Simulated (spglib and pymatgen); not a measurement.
**RbIn(WO$_{4}$)$_{2}$: one structure**

The cell below is in an arbitrary setting: basis, origin, orientation and order of atoms are not standard.

```cif
data_InO8RbW2
_chemical_formula_sum 'In1 O8 Rb1 W2'
_space_group_name_H-M_alt 'P 1'
_space_group_IT_number 1
_cell_length_a 9.91262
_cell_length_b 13.02888
_cell_length_c 9.91262
_cell_angle_alpha 25.946
_cell_angle_beta 62.979
_cell_angle_gamma 86.051
loop_
_space_group_symop_operation_xyz
  'x, y, z'
loop_
_atom_site_label
_atom_site_type_symbol
_atom_site_fract_x
_atom_site_fract_y
_atom_site_fract_z
_atom_site_occupancy
In1 In 0.33936 0.18872 0.20322 1
O1 O 0.84315 0.52711 0.19563 1
O2 O 0.33937 0.35413 0.20321 1
O3 O 0.21244 0.72847 0.33013 1
O4 O 0.33935 0.02331 0.20323 1
O5 O 0.83557 0.85033 0.21081 1
O6 O 0.46627 0.64897 0.07630 1
O7 O 0.33935 0.51951 0.70703 1
O8 O 0.33937 0.85793 0.69941 1
Rb1 Rb 0.83936 0.68872 0.70322 1
W1 W 0.43704 0.95307 0.10553 1
W2 W 0.24167 0.42437 0.30090 1
```

Q: Find the space group, the conventional cell and the occupied Wyckoff positions.

A: Trigonal, point group -3m, Pearson symbol hP12; the primitive cell holds 12 atoms. Sites, in one of the equivalent choices of origin:

Space group P-3m1 (No. 164); a = 5.979 Å, b = 5.979 Å, c = 7.907 Å, α = 90.00°, β = 90.00°, γ = 120.00°

```
atom  site  symmetry       x       y       z
----  ----  --------  ------  ------  ------
Rb      1b      -3m.  0.0000  0.0000  0.5000
In      1a      -3m.  0.0000  0.0000  0.0000
W       2d       3m.  0.3333  0.6667  0.2357
O       6i       .m.  0.1654  0.3308  0.1654
O       2d       3m.  0.3333  0.6667  0.4603
```

Coordinates from mp-504667 of the Materials Project (computed, not measured). By spglib and pymatgen, symprec 0.01 Å.
